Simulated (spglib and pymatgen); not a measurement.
Space group P6/mmm (No. 191); a = b = 5.122 Å, c = 16.555 Å, α = β = 90.00°, γ = 120.00°

| atom | site | symmetry | x | y | z |
|---|---|---|---|---|---|
| Nd | 2e | 6mm | 0.0000 | 0.0000 | 0.2952 |
| Nd | 2e | 6mm | 0.0000 | 0.0000 | 0.0935 |
| Nd | 1b | 6/mmm | 0.0000 | 0.0000 | 0.5000 |
| Co | 6i | 2mm | 0.5000 | 0.5000 | 0.4135 |
| Co | 4h | 3m. | 0.3333 | 0.6667 | 0.2943 |
| Co | 6i | 2mm | 0.5000 | 0.5000 | 0.1744 |
| Co | 3f | mmm | 0.0000 | 0.5000 | 0.0000 |
| B | 4h | 3m. | 0.3333 | 0.6667 | 0.0884 |
| B | 2d | -6m2 | 0.3333 | 0.6667 | 0.5000 |

Question: Describe the stacking of atomic layers parallel to (110) and the surface mesh of an ideal cut.

Answer: Surface mesh 8.871 Å × 16.555 Å, angle 90.0°, area 146.86 Å². The stacking repeats (up to a lateral shift) every 2.561 Å. Layers (atoms within 0.1 Å grouped), per mesh:

| layer | height (Å) | atoms | gap to next (Å) |
|---|---|---|---|
| 1 | 0.00 | B6 Co9 Nd5 | 1.28 |
| 2 | 1.28 | Co10 | 1.28 |

Structure: Materials Project mp-569415, relaxed with DFT. Analysis: spglib and pymatgen, 0.01 Å.
